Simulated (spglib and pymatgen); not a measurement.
Film: SmGaPd, Pnma (No. 62), a = 7.1146 Å, b = 4.5274 Å, c = 7.5759 Å, α = β = γ = 90.00°.

Substrate: TiO2, P4₂/mnm (No. 136), a = b = 4.5998 Å, c = 2.9592 Å, α = β = γ = 90.00°; face (100).

### Question
Find a small coincidence cell for low-index faces of SmGaPd on TiO2 (100), and its misfit.

### Answer
Several could match; the one computed here: lattice matching after Zur and McGill, cells up to 250 Å², about 3 % in length and 1 % in angle, strain as put on the film; geometry alone, chemistry at the interface ignored.

| film face | film meshes | substrate meshes | area (Å²) | side 1 (Å) | side 2 (Å) | angle (°) | strain 1 (%) | strain 2 (%) |
|---|---|---|---|---|---|---|---|---|
| (100) | 2 | 5 | 68.1 | 4.60 | 14.80 | 90.0 | +1.6 | -2.3 |
| (010) | 4 | 16 | 217.8 | 7.50 | 29.06 | 89.8 | -1.1 | +2.1 |
| (001) | 3 | 7 | 95.3 | 4.60 | 20.71 | 90.0 | +1.6 | -2.9 |
| (110) | none | – | – | – | – | – | – | – |

TiO2: Structure: Materials Project mp-2657, relaxed with DFT.

The structure is the DFT-relaxed one (GGA, GGA+U or r2SCAN) of Materials Project entry mp-1102601. Worked out with spglib and pymatgen to 0.01 Å.
